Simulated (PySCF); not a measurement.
Gas-phase reaction: SnH3F + 2 F + 2 Cl2 ⇌ SnCl4 + 3 HF

Computed with PySCF and rigid-rotor harmonic-oscillator thermochemistry at 1 bar. † marks an energy on the PBE0/def2-TZVP geometry and frequencies; other levels use their own. MP2 and CCSD(T) freeze the core. Open shells (unrestricted): F (multiplicity 2, electronic degeneracy 6); the rest are closed-shell singlets. Spin-orbit splitting is ignored; it lowers the true energy and changes the entropy of F. B3LYP is the form with VWN-RPA correlation. Sn: scalar-relativistic def2 core potential, no spin-orbit coupling. SnH3F: computed as isolated molecules; such fragments, hydroxides, amides, oligomers or adducts are transient or little studied in the gas. MP2 isn't extrapolated to the basis-set limit; its ΔH°(298 K) is -1334.8 kJ in def2-SVP and -1384.0 kJ in def2-TZVPP. CCSD(T) isn't extrapolated to the basis-set limit; its ΔH°(298 K) is -1245.4 kJ in def2-SVP and -1285.0 kJ in def2-TZVPP. The harmonic model lacks anharmonicity and excited electronic states, which grow with temperature; levels with a mode under 35 cm⁻¹ are left out. Soft modes under 120 cm⁻¹ make the harmonic entropy rough for SnCl4.

```csv
level,"ΔE electronic, kJ","ΔH°(298 K), kJ","ΔS°(298 K), J/K","ΔG°(1200 K), kJ"
B3LYP/def2-TZVP†,-1255,-1227,-142,-1060
CCSD(T)/def2-SVP†,-1274,-1245,-142,-1078
HF/def2-TZVP†,-1073,-1045,-142,-878
M06-2X/def2-TZVP†,-1332,-1304,-142,-1137
MP2/def2-TZVPP†,-1412,-1384,-142,-1217
PBE0/def2-SVP†,-1288,-1260,-142,-1093
PBE0/def2-TZVP,-1282,-1254,-142,-1087
r2SCAN/def2-TZVP†,-1300,-1271,-142,-1104
```
ΔH° is lowest at MP2/def2-TZVPP† and highest at HF/def2-TZVP†. No reference value is set beside these.
